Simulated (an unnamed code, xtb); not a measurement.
PBE against B3LYP (VWN5) for AlH3(NMe3), multiplicity 1. Each level is taken at its own relaxed geometries (xtb for GFN2-xTB; the unnamed code for the rest; where no basis is named, def2-TZVP; DFT functionals carry a dispersion term only where D3 is named).

The structure compared is the lowest at B3LYP (VWN5) among those that both levels reach and that pass the checks made (modes over 15 cm⁻¹, clear bonding, no singlet with degenerate open orbitals and, where defined, T1 under 0.022 for singlets or 0.03 for open shells and <S²> within 0.1 of the pure value). Its geometry at B3LYP (VWN5):

```xyz
17

Al    -1.9370    -0.0228     0.1624
H     -2.1532    -1.5030     0.7294
H     -2.3489     0.2393    -1.3612
H     -2.1472     1.1854     1.1898
C      0.5628     1.3207    -0.5320
N      0.1378     0.0016    -0.0114
C      0.5560    -1.0679    -0.9457
C      0.7373    -0.2310     1.3220
H      1.6523     1.3620    -0.6352
H      0.2346     2.1006     0.1532
H      0.1009     1.4900    -1.5034
H      0.2220    -2.0309    -0.5629
H      1.6454    -1.0788    -1.0572
H      0.0947    -0.8975    -1.9172
H      1.8307    -0.2231     1.2603
H      0.4082     0.5499     2.0057
H      0.4037    -1.1946     1.7035
```
Charge 0, spin multiplicity 1.

```csv
quantity,GFN2-xTB,PBE,B3LYP (VWN5),PBE − B3LYP (VWN5)
mean Al–H bond (Å),1.574,1.615,1.600,+0.015
mean C–H bond (Å),1.091,1.099,1.091,+0.009
mean N–Al bond (Å),2.047,2.082,2.082,0.000
mean N–C bond (Å),1.453,1.481,1.480,+0.001
highest mode (cm⁻¹),3011,3078,3139,-61
harmonic zero-point energy (kcal/mol),86.77,87.42,90.02,-2.60
```

The ab initio and DFT runs are restricted. Only some starts were tried; other isomers or loose complexes may lie lower. Modes are matched by rank, not by symmetry. 

B3LYP (VWN5) is itself an approximate functional, so these are differences between two approximations. Differences are taken before rounding.
Bonds are judged by distance (1.2 times the sum of covalent radii, 1.32 for bridging hydrogen, 1.5 where pieces are held stiffly; atoms across a flat four-ring of two O, N, S or halogen bridges, and doubly bridged s-block atoms, are not joined).
